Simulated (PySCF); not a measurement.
Gas-phase reaction: 4 HCN + 3 H2 ⇌ C4H10 (isobutane) + 4 N

Energies from PySCF (xtb for GFN2), thermal terms from the rigid-rotor harmonic-oscillator model, ideal gas at 1 bar. Table values come from the NASA 1993 polynomials. † marks an energy on the PBE0/def2-TZVP geometry and frequencies; other levels use their own. Open shells (unrestricted): N (multiplicity 4); the rest are closed-shell singlets. GFN2 has no spin-polarisation term. B3LYP is the form with VWN-RPA correlation. The harmonic model lacks anharmonicity and excited electronic states, which grow with temperature; levels with a mode under 35 cm⁻¹ are left out. Internal rotation in C4H10 (isobutane) is treated as a harmonic vibration of one conformer, which makes the entropy rough.

ΔH° and ΔS° at 298 K: table 1216 kJ, -291 J/K; B3LYP/def2-TZVP† 1277 kJ, -290 J/K; BLYP/def2-TZVP† 1439 kJ, -290 J/K; GFN2-xTB 2378 kJ, -290 J/K.

With the heat capacities included, give log10 K at 1000, 1200, 1400, 1600, 2500 K for each.


```
T (K)  table  B3LYP/def2-TZVP†  BLYP/def2-TZVP†  GFN2-xTB
-----  -----  ----------------  ---------------  --------
1000   -79.4             -82.6            -91.0    -140.1
1200   -68.8             -71.5            -78.5    -119.4
1400   -61.3             -63.5            -69.5    -104.6
1600   -55.6             -57.5            -62.7     -93.4
2500   -41.0             -42.0            -45.4     -65.1
```
Ten kJ in ΔG° is worth 0.52 decades in K at 1000 K and 0.21 at 2500 K. Holding ΔH° and ΔS° at their 298 K values would give -40.6 (table), -41.8 (B3LYP/def2-TZVP†), -45.2 (BLYP/def2-TZVP†) at 2500 K.
